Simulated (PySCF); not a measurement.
Gas-phase reaction: 4 SnHCl3 = 3 SnCl2 + SnH4 + 6 Cl

Computed with PySCF (xtb for GFN2) and rigid-rotor harmonic-oscillator thermochemistry at 1 bar. † marks an energy on the PBE0/def2-TZVP geometry and frequencies; other levels use their own. MP2 freezes the core. Open shells (unrestricted): Cl (multiplicity 2, electronic degeneracy 6); the rest are closed-shell singlets. GFN2 has no spin-polarisation term. Spin-orbit splitting is ignored; it lowers the true energy and changes the entropy of Cl. Sn: scalar-relativistic def2 core potential, no spin-orbit coupling. SnHCl3: computed as isolated molecules; such fragments, hydroxides, amides, oligomers or adducts are transient or little studied in the gas. MP2 isn't extrapolated to the basis-set limit; its ΔH°(298 K) is 1586.5 kJ in def2-SVP and 1661.8 kJ in def2-TZVPP. The harmonic model lacks anharmonicity and excited electronic states, which grow with temperature; levels with a mode under 35 cm⁻¹ are left out. Soft modes under 120 cm⁻¹ make the harmonic entropy rough for SnHCl3, SnCl2.

ΔH° and ΔS° at 298 K: BLYP/def2-TZVP† 1392 kJ, 773 J/K; GFN2-xTB 1113 kJ, 733 J/K; HF/def2-TZVP† 1187 kJ, 773 J/K; MP2/def2-SVP† 1586 kJ, 773 J/K; PBE/def2-TZVP† 1588 kJ, 773 J/K; PBE0/def2-QZVP† 1608 kJ, 773 J/K.

### Question
With the heat capacities included, give log10 K (1 bar) at 500, 600, 800, 1600, 1800 K from BLYP/def2-TZVP†, GFN2-xTB, HF/def2-TZVP†, MP2/def2-SVP†, PBE/def2-TZVP†, PBE0/def2-QZVP†.

### Answer
```
T (K)  BLYP/def2-TZVP†  GFN2-xTB  HF/def2-TZVP†  MP2/def2-SVP†  PBE/def2-TZVP†  PBE0/def2-QZVP†
-----  ---------------  --------  -------------  -------------  --------------  ---------------
500             -105.1     -78.2          -83.7         -125.4          -125.6           -127.7
600              -80.9     -58.9          -63.1          -97.9           -98.0            -99.7
800              -50.8     -35.0          -37.4          -63.5           -63.6            -64.9
1600              -5.8       0.6            0.8          -12.2           -12.2            -12.9
1800              -0.9       4.4            5.0           -6.5            -6.6             -7.2
```
